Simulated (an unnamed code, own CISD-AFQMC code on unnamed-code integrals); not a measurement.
CH2O, SMILES `[CH]O` (excited triplet; H–C–O–H torsion 102°) (charge 0, multiplicity 3). This triplet is an excited state, 0.96 eV above the relaxed singlet at the level composite: frozen-core CCSD(T) with HF/cc-pVQZ and the correlation energy extrapolated as X^-3 from cc-pVTZ and cc-pVQZ, plus CCSDT(Q) minus CCSD(T) in cc-pVDZ // PBE0-D3(BJ)/def2-TZVP (unnamed code).

Z-matrix (Å, degrees):
```
C
O 1 1.3255
H 2 0.9670 1 111.68
H 1 1.0914 2 124.28 3 -102.09
```
Charge 0, spin multiplicity 3.

Frozen-core correlation energies in cc-pVDZ at a geometry from PBE0-D3(BJ)/def2-TZVP, on an HF energy of -113.78948 Ha (<S^2> = 2.01). Wave-function levels are from the unnamed code, the walk from an own CISD-AFQMC code on the unnamed code integrals (time step 0.005/Ha, trial state from CCSD amplitudes, largest double 0.02).

```
level     correlation energy (mHa)
--------  ------------------------
MP2                         -276.7
CCSD                        -297.6
CCSD(T)                     -304.3
CCSDT(Q)                    -305.5
```

**Question.** What correlation energy does phaseless AFQMC give, and where does it lie among these levels?

**Answer.** -305.5 ± 0.3 mHa (one standard error). AFQMC minus each level: MP2 -28.8 mHa, CCSD -7.9 mHa, CCSD(T) -1.2 mHa, CCSDT(Q) +0.1 mHa.
